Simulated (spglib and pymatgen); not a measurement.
# KNaSmNbO5: a form to analyse

An unreduced description of a crystal follows.

```
KNaSmNbO5
1.0
    3.00699    -2.76856    -9.28728
    9.04053    -2.53468    -3.84769
    1.24286    -2.87810     4.81618
K Na Nb O Sm
2 2 2 10 2
Direct
  0.58509   0.38774   0.07670
  0.08509   0.88774   0.07670
  0.82637   0.38774   0.81798
  0.84381   0.88774   0.33542
  0.34452   0.88774   0.83613
  0.32566   0.38774   0.31727
  0.64961   0.65581   0.37315
  0.54965   0.38774   0.54126
  0.18575   0.11967   0.44543
  0.02057   0.61967   0.24411
  0.12053   0.88774   0.61214
  0.18575   0.11967   0.90929
  0.48443   0.15581   0.24411
  0.02057   0.61967   0.78025
  0.64961   0.65581   0.90929
  0.48443   0.15581   0.70797
  0.08509   0.38774   0.57670
  0.58509   0.88774   0.57670
```

Question: Determine the space group and list the independent atoms.

Answer: Tetragonal, point group 4/mmm, Pearson symbol tP18; the primitive cell holds 18 atoms. Sites, in one of the equivalent choices of origin:

Space group P4/nmm, origin choice 1 (No. 129); a = b = 5.747 Å, c = 8.363 Å, α = β = γ = 90.00°

```tsv
atom	site	symmetry	x	y	z
K	2a	-4m2	0.0000	0.0000	0.0000
Na	2c	4mm	0.0000	0.5000	0.2413
Sm	2b	-4m2	0.5000	0.5000	0.5000
Nb	2c	4mm	0.5000	0.0000	0.2594
O	2c	4mm	0.5000	0.0000	0.0354
O	8j	..m	0.2681	0.2319	0.3326
```

Coordinates from mp-556438 of the Materials Project (computed, not measured). Worked out with spglib and pymatgen to 0.01 Å.
